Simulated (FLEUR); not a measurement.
A self-consistent single point of MgO (P1, 2 atoms in the cell) with FLEUR.

Computed with PBE, all-electron FLAPW (FLEUR), scalar-relativistic valence in FLEUR.

The change in words: lattice scaled by 0.98. Reference geometry:
```xyz
2
Lattice="0.0000 2.0970 2.0970 2.0970 0.0000 2.0970 2.0970 2.0970 0.0000" Properties=species:S:1:pos:R:3 pbc="T T T"
Mg    -0.0018     0.0182    -0.0120
O      2.0988     2.0788     2.1090
```

Reference input (self-consistent single point, DFT, PBE, all-electron FLAPW (FLEUR), scalar-relativistic valence): Kmax = 4.1 1/bohr; GmaxXC = 16.4 1/bohr; xcFunctional = pbe; jspins = 1; l_soc = F; mode = hist; fermiSmearingEnergy = 0.0001 Htr; mesh (inpgen div1-3) = 11 11 11; inpgen gamma flag = false; Gmax = 16.4 1/bohr; numbands = 0; maxIterBroyd = 40. This run's input differs from it in these lines:

```diff
@@ -3,5 +3,5 @@
 &input film=f /
-0.0000000000 2.0970000000 2.0970000000
-2.0970000000 0.0000000000 2.0970000000
-2.0970000000 2.0970000000 0.0000000000
+0.0000000000 2.0550600000 2.0550600000
+2.0550600000 0.0000000000 2.0550600000
+2.0550600000 2.0550600000 -0.0000000000
 1.8897261246
@@ -43,5 +43,5 @@
          <bravaisMatrix>
-            <row-1>    0.0000000000000000     3.9627556832861996     3.9627556832861996</row-1>
-            <row-2>    3.9627556832861996     0.0000000000000000     3.9627556832861996</row-2>
-            <row-3>    3.9627556832861996     3.9627556832861996     0.0000000000000000</row-3>
+            <row-1>    0.0000000000000000     3.8835005696204759     3.8835005696204759</row-1>
+            <row-2>    3.8835005696204759     0.0000000000000000     3.8835005696204759</row-2>
+            <row-3>    3.8835005696204759     3.8835005696204759     0.0000000000000000</row-3>
          </bravaisMatrix>
```

The program printed (abridged):

```
 Iteration:     1   Distance:      25.85755499 me/bohr^3
 Iteration:     2   Distance:      22.29755998 me/bohr^3
 Iteration:     3   Distance:       7.82428048 me/bohr^3
 Iteration:     4   Distance:       4.42210049 me/bohr^3
 Iteration:     5   Distance:       0.68518088 me/bohr^3
   [... 6 lines left out ...]
 Iteration:    12   Distance:       0.00035928 me/bohr^3
 Iteration:    13   Distance:       0.00010498 me/bohr^3
 Iteration:    14   Distance:       0.00002396 me/bohr^3
 Iteration:    15   Distance:       0.00000202 me/bohr^3
 Reset of history
 Run finished successfully
 Stop message:
   Structural relaxation: new displacements generated

[file out, last iteration]
             iter=     16
[...]
          total density-effective poten   -4.1617642636E+02
          total charge density-energy d   -2.5178213357E+01
 Updated energy parameters for spin:           1
[...]
 fermi energy and band-weighting factors:

[...]
FERMIE:
          first approx. to ef    (T=0)  :   0.215902 htr   (energy of the highest occ. eigenvalue)
          number of occ. states  (T=0)  :       5328
          first approx. to seigv (T=0)  : -12.037958 htr
          sum of weights of occ. states :   8.000000
          sum of semicore charge        :   0.000000 e
FERHIS:  Fermi-Energy by histogram:
          bandgap                     :   0.205508 htr
   [... lines left out ...]
          charge neutrality (T=0)     :   0.000000    (zero if the highest occ. eigenvalue is "entirely" occupied)
 Direct bandgap for spin            1 :   0.20550751120043653       Htr
 ---->    free energy=                      -275.7097605088 htr
   [... lines left out ...]
      extrapolation for T->0
 ---->    total electron energy=            -275.7097605088 htr
 ***** TOTAL FORCES ON ATOMS *****
 TOTAL FORCE FOR ATOM TYPE=  1  X= -0.003   Y=  0.034   Z= -0.022
                       FX_TOT= 0.000509 FY_TOT=-0.005323 FZ_TOT= 0.003491
 TOTAL FORCE FOR ATOM TYPE=  2  X=  0.003   Y=  3.850   Z=  0.022
                       FX_TOT=-0.000507 FY_TOT= 0.005316 FZ_TOT=-0.003481
```

The run converged in 15 iterations. FLEUR gives forces in its relaxation mode, with a further iteration, so its stop message speaks of a relaxation. Against the reference run the free energy rises by 43.2 meV/atom, the largest force goes from 0.257 to 0.328 eV/Å and the gap on the mesh goes from 4.952 to 5.592 eV.

The starting cell comes from a database of computed structures (which also holds hypothetical and non-ambient phases and stackings), without a prior relaxation at this level. Its atoms were displaced at random from the sites of space group no. 225. For this run, on top of that: lattice scaled by 0.98. Values depend on the basis (sphere radii, cutoffs, local orbitals), which need not be converged.

Cost on one core of a shared machine: roughly 7 min.
